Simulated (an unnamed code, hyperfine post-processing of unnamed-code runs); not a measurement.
# From spin density to shift: 87Rb in RbMnCuS2

A spin-polarised calculation (DFT, PBEsol+U, plane-wave PAW, default files (PAW set soft_2), collinear spin, scalar-relativistic; the unnamed code) with all Mn moments parallel (S = 2.5 each) puts a spin density ρ↑ − ρ↓ of 0.2835 e/Å³, counted along the moments, at one Rb nucleus (12 Mn through links of 82° (8) and 144° (8)). Take g = 2, spin-only moments and Θ = 0 K (a pure Curie law); γ/2π of 87Rb is 13.9814 MHz/T.

**Task.** Find the contact field, the hyperfine constant and the contact shift at 320 K and 290 K, supposing that the crystal is a paramagnet with these local moments at both.

1. A spin density ρ_s carries a moment density μB ρ_s, and the contact field is B_c = (2μ₀/3) μB ρ_s. For 1 e/Å³ that is 7.769 T, so B_c = 2.203 T.

2. With H = A S·I summed over the ions, A = γB_c/(2πS) = 13.9814 × 2.203 / 2.5 = 12.3 MHz.

3. In a field B0 the paramagnet reaches only a fraction of saturation, M/M_sat = g μB (S + 1) B0 / [3 k_B (T − Θ)]. At 320 K this is 4.8979e-03 per tesla, or 3.45 % at 7.05 T.

4. The shift is that fraction of B_c over B0, so B0 drops out: δ = 2.203 × 4.8979e-03 × 10⁶ = 10800 ppm at 320 K.

5. At 290 K it scales by (320 − Θ)/(290 − Θ) = 1.103, to 11900 ppm.

6. The sign says that the spin at the nucleus is parallel to the Mn moments, as where half-filled orbitals delocalise onto the site. Over this level and the 2 others of the session's ladder with the same moment and an open gap (any hybrids aside), the field runs from 2.20 to 2.81 T. Spin flips in this cell gave a rough Θ of -153 K, not relied on, which would scale the first shift by 0.68. The flip reverses only 2 of the 4 nearest couplings; if all are alike and farther ones are small, Θ would be near -307 K, and at 320 K every shift would be 0.51 times the value at Θ = 0. Orbital and pseudocontact parts are not included.

Wall times in the study that this comes from, which may hold more runs than are used here (unnamed code, RbMnCuS2, 10 atoms), all on 4 threads of Arm Neoverse V2, shared host:

| run | level | k-mesh | cutoff | runs | wall time |
| --- | --- | --- | --- | --- | --- |
| relaxation of atoms and fields at the nuclei | PBEsol+U, spin-polarised | 3×6×6 | 420 eV | 1 | 57 s |
| SCF and fields at the nuclei | PBEsol+U, spin-polarised | 3×6×6 | 420 eV | 3 | 20 to 38 s each |
| SCF and fields at the nuclei | r2SCAN, spin-polarised | 3×6×6 | 500 eV | 1 | 71 s |
| SCF and fields at the nuclei | B3LYP, spin-polarised | 2×4×4 | 420 eV | 1 | 2.6 min |
| SCF and fields at the nuclei (altered settings) | PBEsol+U, spin-polarised | 3×6×6 | 420 eV | 1 | 33 s |

[Hosts, paths, dates, database ids (printed as entryN), source tags and the programs' standing remarks are cut or masked in the printed files.]
